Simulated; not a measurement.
A run for the program: R-CAM-B3LYP/def2-TZVPP on acetylene (SMILES C#C).

Input for the program:
```yaml
crystal:
  periodic: [false, false, false]
  atoms:
    - {symbol: C, position_ang: [0.58604341, 0.06583395, -0.10134035]}
    - {symbol: C, position_ang: [-0.58603674, -0.06587827, 0.10134989]}
    - {symbol: H, position_ang: [1.62679838, 0.18269683, -0.28120129]}
    - {symbol: H, position_ang: [-1.62680506, -0.18265251, 0.28119176]}
basis:
  gaussian:
    orbitals: def2-TZVPP
hamiltonian:
  xc: {name: CAM-B3LYP}
scf: {lower_state_search: off}
```

Question: What total energy does the run end on?

Answer: -77.3147 hartree.
